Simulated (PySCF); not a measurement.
Gas-phase reaction: InCl₃ + 2 H ⇌ InH₂Cl + Cl₂

Energies from PySCF (xtb for GFN2), thermal terms from the rigid-rotor harmonic-oscillator model, ideal gas at 1 bar. † marks an energy on the PBE0/def2-TZVP geometry and frequencies; other levels use their own. MP2 and CCSD(T) freeze the core. Open shells (unrestricted): H (multiplicity 2); the rest are closed-shell singlets. GFN2 has no spin-polarisation term. B3LYP is the form with VWN-RPA correlation. In: scalar-relativistic def2 core potential, no spin-orbit coupling. InH₂Cl: computed as isolated molecules; such fragments, hydroxides, amides, oligomers or adducts are transient or little studied in the gas. MP2 isn't extrapolated to the basis-set limit; its ΔH°(298 K) is 20.6 kJ in def2-SVP and -23.3 kJ in def2-TZVPP. CCSD(T) isn't extrapolated to the basis-set limit; its ΔH°(298 K) is -25.0 kJ in def2-SVP and -65.5 kJ in def2-TZVPP. The harmonic model lacks anharmonicity and excited electronic states, which grow with temperature; levels with a mode under 35 cm⁻¹ are left out. Soft modes under 120 cm⁻¹ make the harmonic entropy rough for InCl₃.

```
level               ΔE electronic, kJ  ΔH°(298 K), kJ  ΔS°(298 K), J/K  ΔG°(1800 K), kJ
------------------  -----------------  --------------  ---------------  ---------------
B3LYP/def2-TZVP†                 -111             -92              -71               72
CCSD(T)/def2-SVP†                 -45             -25              -71              138
GFN2-xTB                         -209            -194              -77              -23
HF/def2-TZVP†                      37              56              -71              220
MP2/def2-SVP†                       1              21              -71              184
MP2/def2-TZVPP†                   -43             -23              -71              140
PBE/def2-SVP                      -73             -55              -72              107
PBE0/def2-QZVP†                   -86             -66              -71               97
r2SCAN/def2-TZVP†                 -80             -61              -71              103
LDA/def2-TZVP†                   -142            -123              -71               41
ωB97X-V/def2-TZVP†                -87             -68              -71               96
```
ΔH° is lowest at GFN2-xTB and highest at HF/def2-TZVP†. No reference value is set beside these.
